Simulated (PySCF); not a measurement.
B3LYP has the VWN-RPA correlation part, as in Gaussian. 

```xyz
9

O     -1.8583    -0.8532    -1.2146
C     -1.5107     0.1346    -0.6013
C     -0.1652     0.3848    -0.0888
C      0.8176    -0.5093    -0.2750
O      2.0870    -0.4054     0.1399
H     -2.2405     0.9415    -0.3880
H      0.0130     1.3128     0.4448
H      0.6369    -1.4341    -0.8078
H      2.2203     0.4283     0.6116
```

Charge 0, multiplicity 1.

Problem. Give the Mulliken and meta-Löwdin atomic charges from B3LYP-D3(BJ)/def2-TZVP (PySCF).

Solution. 
| atom | Mulliken (e) | meta-Löwdin (e) |
|---|---|---|
| O1 | -0.31 | -0.43 |
| C2 | 0.11 | 0.27 |
| C3 | -0.20 | -0.27 |
| C4 | 0.12 | 0.18 |
| O5 | -0.36 | -0.42 |
| H6 | 0.06 | 0.07 |
| H7 | 0.10 | 0.11 |
| H8 | 0.16 | 0.15 |
| H9 | 0.32 | 0.35 |
